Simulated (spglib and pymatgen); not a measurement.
NaGdTiO₄ in Pbcm

Space group Pbcm (No. 57); a = 12.654 Å, b = 5.423 Å, c = 5.311 Å, α = β = γ = 90.00°

```csv
atom,site,symmetry,x,y,z
Na,4d,..m,0.5863,0.0083,0.2500
Gd,4d,..m,0.1066,0.5225,0.2500
Ti,4d,..m,0.2652,0.0082,0.2500
O,4c,2..,0.2155,0.2500,0.0000
O,4c,2..,0.2436,0.7500,0.0000
O,4d,..m,0.0653,0.9351,0.2500
O,4d,..m,0.4034,0.0416,0.2500
```

**Question.** Decompose the zone-centre vibrations into irreducible representations and say which are IR or Raman active.

**Answer.** Point group mmm, 28 atoms in the primitive cell, 84 modes. Γ = 12Ag + 14B1g + 9B2g + 7B3g + 7Au + 9B1u + 14B2u + 12B3u. Acoustic: B1u + B2u + B3u. IR active: 8B1u + 13B2u + 11B3u. Raman active: 12Ag + 14B1g + 9B2g + 7B3g. Silent: 7Au. (Labels as in phonopy's character tables, standard setting.)

The structure is the DFT-relaxed one (GGA, GGA+U or r2SCAN) of Materials Project entry mp-541513. By spglib and pymatgen, symprec 0.01 Å.
